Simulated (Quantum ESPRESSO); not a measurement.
Field gradients of Rb2LiSbF6 from PBE PAW (JTH datasets; density from pw.x of a modified build of Quantum ESPRESSO, gradients reconstructed from it by a script). The input of pw.x:

```
&CONTROL
  calculation = 'scf'
  prefix = 'x'
  pseudo_dir = './pseudo'
  outdir = './out'
  tprnfor = .true.
/
&SYSTEM
  ibrav = 0
  nat = 10
  ntyp = 4
  ecutwfc = 45
  ecutrho = 180
  occupations = 'fixed'
  nbnd = 43
/
&ELECTRONS
  conv_thr = 1e-11
/
ATOMIC_SPECIES
Rb 85.468 Rb.GGA_PBE-JTH.UPF
Li 6.940 Li.GGA_PBE-JTH.UPF
Sb 121.760 Sb.GGA_PBE-JTH.UPF
F 18.998 F.GGA_PBE-JTH.UPF
CELL_PARAMETERS angstrom
    0.000000000000     4.378360000000     4.378360000000
    4.378360000000     0.000000000000     4.378360000000
    4.378360000000     4.378360000000     0.000000000000
ATOMIC_POSITIONS crystal
Rb     0.750000000000     0.750000000000     0.750000000000
Rb     0.250000000000     0.250000000000     0.250000000000
Li     0.500000000000     0.500000000000     0.500000000000
Sb     0.000000000000     0.000000000000    -0.000000000000
F      0.746870000000     0.253130000000     0.253130000000
F      0.253130000000     0.746870000000     0.746870000000
F      0.253130000000     0.746870000000     0.253130000000
F      0.746870000000     0.253130000000     0.746870000000
F      0.253130000000     0.253130000000     0.746870000000
F      0.746870000000     0.746870000000     0.253130000000
K_POINTS automatic
5 5 5 0 0 0
```
The geometry is a computed Materials Project entry, not a measured one. It is Rb2LiSbF6 in Fm-3m; whether this form has been observed was not checked. Stability against distortions was not tested.

Vzz is the sum of three terms, each taken along its main axis: the smooth valence density, the ions (nucleus and frozen core) with the augmentation charges of all other spheres, and the all-electron minus smooth density in the atom's own sphere. The split hangs on the datasets.  Cores are frozen. Against all-electron runs on small test molecules, this scheme's |Vzz| missed by −6 to +4 % (−29 % in KF) on F.

| site | smooth valence density | ions and other spheres | own sphere | Vzz (a.u.) |
|---|---|---|---|---|
| F (atoms 5, 6, 7, 8, 9, 10) | -0.024 | 0.143 | ? | ? |

Q: Fill in the missing entries.

A: 
- F (atoms 5, 6, 7, 8, 9, 10), own sphere: 0.517
- F (atoms 5, 6, 7, 8, 9, 10), Vzz (a.u.): 0.635
